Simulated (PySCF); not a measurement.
Gas-phase reaction: 2 SiOF2 ⇌ SiO + O + SiF4

Energies from PySCF, thermal terms from the rigid-rotor harmonic-oscillator model, ideal gas at 1 bar. † marks an energy on the PBE0/def2-TZVP geometry and frequencies; other levels use their own. MP2 freezes the core. 6-31G* has spherical d functions here. Open shells (unrestricted): O (multiplicity 3, electronic degeneracy 9); the rest are closed-shell singlets. Spin-orbit splitting is ignored; it lowers the true energy and changes the entropy of O. B3LYP is the form with VWN-RPA correlation. SiOF2: computed as isolated molecules; such fragments, hydroxides, amides, oligomers or adducts are transient or little studied in the gas. MP2 isn't extrapolated to the basis-set limit; its ΔH°(298 K) is 301.1 kJ in def2-SVP and 375.0 kJ in def2-TZVPP. The harmonic model lacks anharmonicity and excited electronic states, which grow with temperature; levels with a mode under 35 cm⁻¹ are left out.

```csv
level,"ΔE electronic, kJ","ΔH°(298 K), kJ","ΔS°(298 K), J/K","ΔG°(800 K), kJ"
B3LYP/6-31G*,304,299,102,215
B3LYP/def2-TZVP†,345,339,103,255
M06-2X/def2-TZVP†,345,339,103,255
MP2/def2-TZVPP†,381,375,103,291
PBE/def2-TZVP†,397,391,103,307
PBE0/def2-QZVP†,350,344,103,260
PBE0/def2-SVP†,313,308,103,224
PBE0/def2-TZVP,347,342,103,257
r2SCAN/def2-TZVP†,372,367,103,282
```
ΔH° is lowest at B3LYP/6-31G* and highest at PBE/def2-TZVP†. No reference value is set beside these.
